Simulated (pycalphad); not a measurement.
Computed with pycalphad from the COST 507 light-alloy database (1999), at 1 atm. No gas phase is included, though pure Mg would boil below 1650 K. The data set is of 1999 and partly superseded. Not assessed as a whole: an extrapolation from subsystems, which can miss ternary compounds. Diffusion is slow at the low end, where real alloys seldom reach equilibrium.

Molar enthalpy of Al-9.96Fe-4.9Mg (at.%) in equilibrium (SER reference):

```json
[
 {"T (K)": "1650", "H (kJ/mol)": "44.70", "phases": "liquid"},
 {"T (K)": "1550", "H (kJ/mol)": "41.42", "phases": "liquid"},
 {"T (K)": "1450", "H (kJ/mol)": "38.16", "phases": "liquid"},
 {"T (K)": "1400", "H (kJ/mol)": "36.54", "phases": "liquid"},
 {"T (K)": "1350", "H (kJ/mol)": "34.92", "phases": "liquid"},
 {"T (K)": "1250", "H (kJ/mol)": "26.77", "phases": "liquid + AL13FE4"},
 {"T (K)": "1150", "H (kJ/mol)": "20.72", "phases": "liquid + AL13FE4"},
 {"T (K)": "1050", "H (kJ/mol)": "16.33", "phases": "liquid + AL13FE4"},
 {"T (K)": "950", "H (kJ/mol)": "12.58", "phases": "liquid + AL13FE4"},
 {"T (K)": "850", "H (kJ/mol)": "4.86", "phases": "fcc + AL13FE4 + liquid"},
 {"T (K)": "800", "H (kJ/mol)": "2.20", "phases": "fcc + AL13FE4"},
 {"T (K)": "750", "H (kJ/mol)": "0.67", "phases": "fcc + AL13FE4"},
 {"T (K)": "650", "H (kJ/mol)": "-2.28", "phases": "fcc + AL13FE4"},
 {"T (K)": "550", "H (kJ/mol)": "-5.25", "phases": "fcc + AL13FE4 + ALMG_BETA"},
 {"T (K)": "450", "H (kJ/mol)": "-8.19", "phases": "fcc + AL13FE4 + ALMG_BETA"},
 {"T (K)": "350", "H (kJ/mol)": "-10.90", "phases": "fcc + AL13FE4 + ALMG_BETA"}
]
```

Cooling from 1350 K to 800 K, across the freezing range, releases 32.7 kJ/mol, or 1100 J/g. The slope is 32 J/(mol K) in the liquid and 31 J/(mol K) just below the solidus, where it includes any heat of precipitation. Liquidus 1319 K, solidus 812 K. Changes were sought between steps of 50 K, so a narrower field can be missed.

Database names, with the compositions (at.%) that they take in these runs: AL13FE4: Al 76 Fe 24; ALMG_BETA: Al 61 Mg 39.
